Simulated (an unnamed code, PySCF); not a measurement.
Ways to break one bond of C[Si](Br)(Br)Br:

A. C[Si](Br)(Br)Br [tribromo(methyl)silane] -> Br[Si](Br)Br + [CH3] (CH3)
B. C[Si](Br)(Br)Br -> C[Si](Br)Br + Br atom
C. C[Si](Br)(Br)Br [tribromo(methyl)silane] → [CH2][Si](Br)(Br)Br + H atom

Quantity: bond dissociation energy (enthalpy at 298 K, with B3LYP-D3(BJ) rigid-rotor harmonic-oscillator terms), kcal/mol. Structures are relaxed separately at B3LYP-D3(BJ)/def2-TZVP in the unnamed code, one conformer each, not searched for the lowest. Frequencies are from the unnamed code or PySCF. Correlated levels leave the core frozen unless marked. Open shells are spin-unrestricted. Spin-orbit coupling is left out. The frozen core is the preceding noble-gas configuration, with the filled d and f shells of earlier blocks. No relativistic terms. CBS(X,Y): correlation extrapolated as X^-3; Hartree-Fock from the larger set. The bracket is a focal-point correction in the basis named.

|  | HF/def2-QZVPP (unnamed code) | wB97X-V/def2-TZVPD (unnamed code) | MP2/def2-SVP (unnamed code) | RI-MP2/CBS(def2-TZVPP,def2-QZVPP)+[CCSD(T)-MP2]/def2-TZVPP (unnamed code) |
|---|---|---|---|---|
| A | 64.4 | 92.2 | 89.7 | ___ |
| B | 67.9 | 95.8 | 91.2 | ___ |
| C | 75.6 | 102.2 | 99.2 | ___ |

Problem. Some entries are withheld; supply them.

Solution. 
- A, RI-MP2/CBS(def2-TZVPP,def2-QZVPP)+[CCSD(T)-MP2]/def2-TZVPP (unnamed code): 91.6
- B, RI-MP2/CBS(def2-TZVPP,def2-QZVPP)+[CCSD(T)-MP2]/def2-TZVPP (unnamed code): 96.7
- C, RI-MP2/CBS(def2-TZVPP,def2-QZVPP)+[CCSD(T)-MP2]/def2-TZVPP (unnamed code): 103.3
